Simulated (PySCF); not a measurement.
Gas-phase reaction: 2 C2H5F = CH3CHF2 + C2H6

Computed with PySCF and rigid-rotor harmonic-oscillator thermochemistry at 1 bar. † marks an energy on the PBE0/def2-TZVP geometry and frequencies. CCSD(T) freezes the core. All species are closed-shell singlets. B3LYP is the form with VWN-RPA correlation. CCSD(T) isn't extrapolated to the basis-set limit; its ΔH°(298 K) is -53.0 kJ in def2-SVP and -44.4 kJ in def2-TZVPP. The harmonic model lacks anharmonicity and excited electronic states, which grow with temperature; levels with a mode under 35 cm⁻¹ are left out. Internal rotation in C2H5F, CH3CHF2, C2H6 is treated as a harmonic vibration of one conformer, which makes the entropy rough.

ΔH° and ΔS° at 298 K: B3LYP/def2-TZVP† -40 kJ, -18 J/K; CCSD(T)/def2-SVP† -53 kJ, -18 J/K; CCSD(T)/def2-TZVPP† -44 kJ, -18 J/K.

With the heat capacities included, give log10 K (1 bar) at 600, 800, 1000, 1200, 2000 K from B3LYP/def2-TZVP†, CCSD(T)/def2-SVP†, CCSD(T)/def2-TZVPP†.


```tsv
T (K)	B3LYP/def2-TZVP†	CCSD(T)/def2-SVP†	CCSD(T)/def2-TZVPP†
600	2.6	3.7	2.9
800	1.7	2.5	2.0
1000	1.2	1.9	1.4
1200	0.9	1.4	1.0
2000	0.2	0.5	0.3
```
